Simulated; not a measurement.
Molecule: chloro(trifluoro)silane, sum formula SiClF3 (charge 0, singlet). SMILES: Cl[Si](F)(F)F
Geometry: optimised at B3LYP-D3(BJ)/def2-TZVP.

Quantity: vertical triplet-singlet gap (E(triplet) - E(singlet); each state is the SCF solution reached for its spin; the molecule has degenerate orbitals, so one determinant may break the symmetry), in kJ/mol. Cores are frozen in the correlated levels unless marked. UHF or UKS for open shells. Spin-orbit coupling is left out. No relativistic terms. CBS(X,Y): correlation extrapolated as X^-3; Hartree-Fock from the larger set.

```tsv
level	program	vertical triplet-singlet gap (kJ/mol)
HF/aug-cc-pV(Q+d)Z	unnamed code	829.9
SVWN5/def2-TZVPD	unnamed code	775.3
PBE/def2-TZVPD	unnamed code	768.5
B3LYP/def2-TZVPD	unnamed code	804.0
PBE0/def2-TZVPD	unnamed code	810.6
wB97M-V/def2-TZVPD	unnamed code	834.0
wB97X-V/def2-TZVPD	unnamed code	849.3
```

**Question.** Predict the CCSD(T)/CBS(aug-cc-pV(T+d)Z,aug-cc-pV(Q+d)Z) result.

**Answer.** 858.3 kJ/mol
